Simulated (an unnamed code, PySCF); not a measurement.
Species: C6H12, net charge 0, singlet state. 
Geometry from a B3LYP-D3(BJ)/def2-TZVP (unnamed code) optimisation:
```xyz
18

C      2.0463    -0.8288     0.2504
C      0.5927    -0.4163     0.4259
C     -0.3572    -0.9452    -0.6555
C     -1.6315    -0.0931    -0.5111
C     -1.1740     1.2371     0.1521
C      0.3448     1.0957     0.3621
H      2.4310    -0.4810    -0.7123
H      2.6786    -0.4057     1.0342
H      2.1596    -1.9147     0.2818
H      0.2371    -0.7790     1.3987
H      0.1012    -0.7800    -1.6362
H     -0.5489    -2.0159    -0.5666
H     -2.1194     0.0727    -1.4720
H     -2.3578    -0.6017     0.1251
H     -1.4197     2.1069    -0.4577
H     -1.6782     1.3740     1.1103
H      0.8868     1.5040    -0.4973
H      0.7029     1.6231     1.2480
```

PBE beside other levels, property by property. Valence correlation only, unless marked. Open shells are spin-unrestricted. No spin-orbit coupling. No relativistic terms. CBS(X,Y): correlation extrapolated as X^-3; Hartree-Fock from the larger set. The bracket is a focal-point correction in the basis named. Rows marked 298 K are enthalpies with B3LYP-D3(BJ) harmonic zero-point and thermal terms. Enthalpies of formation rest on the atoms' values in the G2/97 table (older ones for B and Si), with no core term in the frozen-core levels. Frequencies are from the unnamed code or PySCF. The coupled-cluster column (unnamed code) is a level with limits of its own: (a) RI-MP2/CBS(cc-pVTZ,cc-pVQZ)+[CCSD(T)-MP2]/cc-pVTZ; (b) CCSD(T)/CBS(cc-pVTZ,cc-pVQZ).

| property | r2SCAN-D4/def2-TZVPD (unnamed code + dftd4) | B2PLYP-D3(BJ)/def2-TZVPD (unnamed code + dftd3) | B2PLYP/def2-TZVPD (unnamed code) | coupled cluster | measured |
|---|---|---|---|---|---|
| enthalpy of formation at 298 K by atomisation (kcal/mol) | -25.1 | -6.6 | 0.4 | -21.4 (b) | -25.4 |
| C-H bond dissociation enthalpy, 298 K, to [CH2]C1CCCC1 + H atom (kcal/mol) | 95.7 | 98.9 | 98.7 | 102.0 (a) | - |
| C-H bond dissociation enthalpy, 298 K, to C[C]1CCCC1 + H atom (kcal/mol) | 87.0 | 91.3 | 90.9 | 95.5 (a) | - |
| C-H bond dissociation enthalpy, 298 K, to CC1[CH]CCC1 + H atom (kcal/mol) | 89.9 | 93.8 | 93.4 | 97.3 (a) | - |
| C-H bond dissociation enthalpy, 298 K, to CC1C[CH]CC1 + H atom (kcal/mol) | 89.3 | 93.3 | 93.0 | 96.9 (a) | - |

Measured values: CRC Handbook, as tabulated in the package chemicals; they hold spin-orbit effects, and any other conformers, which all levels lack, and core correlation, which the frozen-core levels lack. This is an older compilation, not checked against later work.

**Question.** What does PBE/def2-TZVPD (unnamed code) give for each property, and on which side of the measured value, or else of coupled cluster, does it fall?

**Answer.** 
- enthalpy of formation at 298 K by atomisation: PBE lies 20.8 kcal/mol below the measured value; PBE gives -46.2 kcal/mol.
- C-H bond dissociation enthalpy, 298 K, to [CH2]C1CCCC1 + H atom: PBE lies 5.0 kcal/mol below coupled cluster; PBE gives 97.0 kcal/mol.
- C-H bond dissociation enthalpy, 298 K, to C[C]1CCCC1 + H atom: PBE lies 8.1 kcal/mol below coupled cluster; PBE gives 87.4 kcal/mol.
- C-H bond dissociation enthalpy, 298 K, to CC1[CH]CCC1 + H atom: PBE lies 6.4 kcal/mol below coupled cluster; PBE gives 90.9 kcal/mol.
- C-H bond dissociation enthalpy, 298 K, to CC1C[CH]CC1 + H atom: PBE lies 6.4 kcal/mol below coupled cluster; PBE gives 90.5 kcal/mol.
